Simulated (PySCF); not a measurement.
Si(H)2(vinyl)2 (C4H8Si), SMILES C(=C)[SiH2]C=C.

Coordinates come from a B3LYP-D3(BJ)/def2-SVP optimisation. One conformer was computed; it need not be the lowest.

Computed with PBE/def2-TZVP run with PySCF.

Computed frontier levels, gap, dipole moment and polarisability:
```yaml
highest_occupied_level: -6.68 eV
lowest_empty_level: -1.71 eV
orbital_gap: 4.97 eV
dipole_moment: 0.72 D
quadrupole, principal values (traceless, Buckingham form, about the centre of nuclear charge): -2.88, -1.40, 4.28 D·Å
mean_static_polarisability: 78.5 bohr³ (11.64 Å³)
polarisability_principal_values: 61.3, 62.6, 111.6 bohr³
```
